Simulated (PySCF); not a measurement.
Gas-phase reaction: AgF → Ag + F

Computed with PySCF and rigid-rotor harmonic-oscillator thermochemistry at 1 bar. † marks an energy on the PBE0/def2-TZVP geometry and frequencies. CCSD(T) freezes the core. Open shells (unrestricted): Ag (multiplicity 2), F (multiplicity 2, electronic degeneracy 6); the rest are closed-shell singlets. Spin-orbit splitting is ignored; it lowers the true energy and changes the entropy of F. Ag: scalar-relativistic def2 core potential, no spin-orbit coupling. CCSD(T) isn't extrapolated to the basis-set limit; its ΔH°(298 K) is 288.8 kJ in def2-SVP and 312.1 kJ in def2-TZVPP. The harmonic model lacks anharmonicity and excited electronic states, which grow with temperature; levels with a mode under 35 cm⁻¹ are left out. Warning, large T1 diagnostic: AgF (CCSD(T)/def2-SVP†, CCSD(T)/def2-TZVPP†).

ΔH° and ΔS° at 298 K: BLYP/def2-TZVP† 331 kJ, 98 J/K; CCSD(T)/def2-SVP† 289 kJ, 98 J/K; CCSD(T)/def2-TZVPP† 312 kJ, 98 J/K.

Question: With the heat capacities included, give log10 K (1 bar) at 500, 600, 1000, 1200, 1600 K from BLYP/def2-TZVP†, CCSD(T)/def2-SVP†, CCSD(T)/def2-TZVPP†.

Answer: 
```
T (K)  BLYP/def2-TZVP†  CCSD(T)/def2-SVP†  CCSD(T)/def2-TZVPP†
-----  ---------------  -----------------  -------------------
500              -29.4              -25.0                -27.5
600              -23.6              -20.0                -22.0
1000             -12.0               -9.8                -11.0
1200              -9.1               -7.3                 -8.3
1600              -5.5               -4.1                 -4.8
```
